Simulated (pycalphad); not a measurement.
All values are pycalphad results on the COST 507 light-alloy database (1999) (1 atm), not direct measurements. The database dates from 1999; later assessments differ in places, in temperatures and in the compounds included. Kinetics are ignored, which matters at the lower temperatures.

Molar enthalpy of Mo-44.25Ti (at.%) in equilibrium (SER reference):

| T (K) | H (kJ/mol) | phases |
|---|---|---|
| 3100 | 128.14 | liquid |
| 2950 | 121.50 | liquid |
| 2800 | 114.88 | liquid |
| 2650 | 108.33 | liquid |
| 2600 | 106.17 | liquid |
| 2550 | 104.02 | liquid |
| 2500 | 95.51 | liquid + bcc |
| 2350 | 68.17 | bcc |
| 2300 | 66.08 | bcc |
| 2200 | 62.00 | bcc |
| 2050 | 56.14 | bcc |
| 1900 | 50.59 | bcc |
| 1750 | 45.32 | bcc |
| 1600 | 40.32 | bcc |
| 1450 | 35.53 | bcc |
| 1300 | 30.93 | bcc |
| 1150 | 26.47 | bcc |
| 1000 | 22.14 | bcc |
| 850 | 17.91 | bcc |
| 700 | 13.79 | bcc |
| 550 | 9.34 | bcc + hcp |

Cooling from 2550 K to 2350 K, across the freezing range, releases 35.8 kJ/mol, or 480 J/g. The slope is 43 J/(mol K) in the liquid and 42 J/(mol K) just below the solidus, where it includes any heat of precipitation. Liquidus 2528 K, solidus 2385 K. Changes were sought between steps of 50 K, so a narrower field can be missed.
